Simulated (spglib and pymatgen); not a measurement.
```
Dy5(CoB3)2
1.0
    2.69507     1.55600     7.80010
   -2.69507     1.55600     7.80010
    0.00000    -3.11199     7.80010
Dy Co B
5 2 6
Cartesian
  2.69507   1.55600   7.80010
  0.00000   0.00000  17.53267
  0.00000   0.00000   5.86763
  0.00000   0.00000  13.64488
  0.00000   0.00000   9.75542
  0.00000   0.00000  20.59624
  0.00000   0.00000   2.80406
  1.78677   0.00000  11.70015
 -1.78677   0.00000  11.70015
 -0.89339   1.54739  11.70015
  0.89339  -1.54739  11.70015
 -0.89339  -1.54739  11.70015
  0.89339   1.54739  11.70015
```

Question: Compute the reciprocal basis b1, b2, b3 (a_i·b_j = 2π δ_ij).

Answer: rows in 1/Å:
```
 1.1657   0.6730   0.2685
-1.1657   0.6730   0.2685
 0.0000  -1.3460   0.2685
```

Zone volume 1.264 Å⁻³.

Question: How many irreducible k-points remain of a Γ-centred 10×10×10 mesh, with time reversal?

Answer: 116 of 1000.

Question: Which high-symmetry points and path would a band plot use?

Answer: One answer among several that fit: the path of Hinuma et al. (seekpath, lattice type hR1): Γ–T, T–H_2, H_0–L, L–Γ, Γ–S_0, S_2–F, F–Γ.

| point | k1 | k2 | k3 |
|---|---|---|---|
| Γ | 0.0000 | 0.0000 | 0.0000 |
| T | 0.5000 | 0.5000 | 0.5000 |
| H_2 | 0.8068 | 0.1932 | 0.5000 |
| H_0 | 0.5000 | -0.1932 | 0.1932 |
| L | 0.5000 | 0.0000 | 0.0000 |
| S_0 | 0.3466 | -0.3466 | 0.0000 |
| S_2 | 0.6534 | 0.0000 | 0.3466 |
| F | 0.5000 | 0.0000 | 0.5000 |

Coordinates from mp-1105042 of the Materials Project (computed, not measured). By spglib and pymatgen, symprec 0.01 Å.
